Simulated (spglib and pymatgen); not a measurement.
Space group Pnma (No. 62); a = 8.4483 Å, b = 4.7303 Å, c = 8.4896 Å, α = β = γ = 90.00°

```json
[
 {"atom": "Li", "site": "4c", "symmetry": ".m.", "x": "0.0417", "y": "0.2500", "z": "0.3682"},
 {"atom": "Li", "site": "4c", "symmetry": ".m.", "x": "0.3950", "y": "0.2500", "z": "0.4764"},
 {"atom": "Li", "site": "4c", "symmetry": ".m.", "x": "0.2281", "y": "0.2500", "z": "0.7567"},
 {"atom": "H", "site": "8d", "symmetry": "1", "x": "0.3442", "y": "0.0020", "z": "0.0291"},
 {"atom": "H", "site": "8d", "symmetry": "1", "x": "0.1043", "y": "0.0061", "z": "0.1766"},
 {"atom": "H", "site": "4c", "symmetry": ".m.", "x": "0.1129", "y": "0.2500", "z": "0.9415"},
 {"atom": "H", "site": "4c", "symmetry": ".m.", "x": "0.3324", "y": "0.2500", "z": "0.2640"},
 {"atom": "Ir", "site": "4c", "symmetry": ".m.", "x": "0.2249", "y": "0.2500", "z": "0.1021"}
]
```

Primitive lattice vectors (Å):
```
8.4483  0.0000  0.0000
0.0000  4.7303  0.0000
0.0000  0.0000  8.4896
```

Give the reciprocal lattice vectors (with 2π) and the volume of the Brillouin zone.

rows in 1/Å:
```
0.7437  0.0000  0.0000
0.0000  1.3283  0.0000
0.0000  0.0000  0.7401
```

Zone volume 0.7311 Å⁻³.

How many irreducible k-points remain of a Γ-centred 4×8×4 mesh, with time reversal?

45 of 128.

Coordinates from mp-722890 of the Materials Project (computed, not measured). By spglib and pymatgen, symprec 0.01 Å.
